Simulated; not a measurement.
Spin states of Cl2OW (SMILES [O]=[W]([Cl])[Cl]), each relaxed at B3LYP-D3(BJ)/def2-TZVP; lowest solutions found, singlets restricted, no spin–orbit coupling, no relativity up to Kr.
Multiplicity 3 (charge 0, multiplicity 3):
```xyz
4

W     -0.115    -0.074    -0.034
O     -1.352    -1.195    -0.285
Cl    -0.364     2.062    -0.822
Cl     1.773    -0.726     1.085
```
Multiplicity 1 (charge 0, multiplicity 1):
```xyz
4

W     -0.0397    -0.0061    -0.0192
O     -1.2706    -1.1212    -0.2685
Cl    -0.4706     2.0265    -0.8621
Cl     1.7229    -0.8322     1.0937
```

The values were computed with an electronic-structure code (Gaussian basis) for Hartree–Fock, density functionals and correlated methods. Values without a source in brackets are computed. In def2 rows elements past Kr take small-core potentials, without spin–orbit coupling.

The energy of multiplicity 1 less that of multiplicity 3 (kcal/mol) and the share of exact exchange:

```csv
functional,exact exchange (%),value
PBE/def2-TZVPP,0,3.43
PBE0/def2-TZVPP,25,7.11
BLYP/def2-TZVPP,0,0.25
B3LYP/def2-TZVPP,20,2.76
BHLYP/def2-TZVPP,50,6.45
r2SCAN/def2-TZVPP,0,7.52
r2SCANh/def2-TZVPP,10,8.64
```

Q: Take the value as linear in the share of exact exchange along PBE and PBE0. Give the slope, say whether the sign turns, and set the other functionals against that line.

A: 
Slope: (7.11 − (3.43))/2.5 = 1.47 kcal/mol for each 10 %. The line keeps its sign from 0 to 100 %. At 50 % it gives 10.8 kcal/mol. The LYP pair gives (6.45 − (0.25))/5 = 1.24 for each 10 %. BHLYP, at 50 %, lies -4.3 from the PBE line. B3LYP, at 20 %, lies -3.6 from the PBE line. r2SCAN, with none, stands 4.1 from PBE. The r2SCAN pair gives 1.12 for 10 %.

The program is an electronic-structure code.
